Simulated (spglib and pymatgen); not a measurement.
```cif
data_C4Ni2Pr2
_chemical_formula_sum 'Pr2 Ni2 C4'
_space_group_name_H-M_alt 'Amm2'
_space_group_IT_number 38
_space_group_name_Hall 'A 2 -2'
_cell_length_a 3.90939
_cell_length_b 4.51827
_cell_length_c 6.10966
_cell_angle_alpha 90.000
_cell_angle_beta 90.000
_cell_angle_gamma 90.000
loop_
_atom_site_label
_atom_site_type_symbol
_atom_site_symmetry_multiplicity
_atom_site_Wyckoff_symbol
_atom_site_fract_x
_atom_site_fract_y
_atom_site_fract_z
_atom_site_occupancy
Pr1 Pr 2 a 0.00000 0.00000 0.00243 1
Ni1 Ni 2 b 0.50000 0.50000 0.11388 1
C1 C 4 e 0.50000 0.15028 0.30434 1
```

**Question.** Do the factor-group analysis of the Γ-point phonons.

**Answer.** Point group mm2, 4 atoms in the primitive cell, 12 modes. Γ = 4A1 + A2 + 3B1 + 4B2. Acoustic: A1 + B1 + B2. IR active: 3A1 + 2B1 + 3B2. Raman active: 3A1 + A2 + 2B1 + 3B2. Silent: none. (Labels as in phonopy's character tables, standard setting.)

Structure: Materials Project mp-9312, relaxed with DFT. Worked out with spglib and pymatgen to 0.01 Å.
